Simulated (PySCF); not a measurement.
Series: H2E=E'H2. All species are isolated molecules in the gas phase. One relaxed conformer stands for each flexible species; it need not be the lowest. Strings in code marks are SMILES.

The HOMO from two functionals at the same geometries (CAM-B3LYP-D3(BJ)/def2-TZVP), both in PySCF: PBE-D3(BJ)/def2-TZVP and CAM-B3LYP-D3(BJ)/def2-TZVP. 

| species | PBE-D3(BJ)/def2-TZVP (eV) | CAM-B3LYP-D3(BJ)/def2-TZVP (eV) |
|---|---|---|
| `C=[SiH2]` | -5.69 | -7.85 |
| `[SiH2]=[SiH2]` | -5.25 | -7.10 |
| `BN` | -7.34 | -10.15 |
| `[NH2][AlH2]` | -6.23 | -9.02 |
| `C=[NH2+]` | -16.88 | -19.70 |
| `[CH2]=[SnH2]` | -5.24 | -7.29 |

Over these rows, drawn at random from the members with no instability flagged (it was tested for open shells, ions and some series alone), PBE minus CAM-B3LYP-D3(BJ): mean +2.41 eV, from +1.85 eV to +2.81 eV.
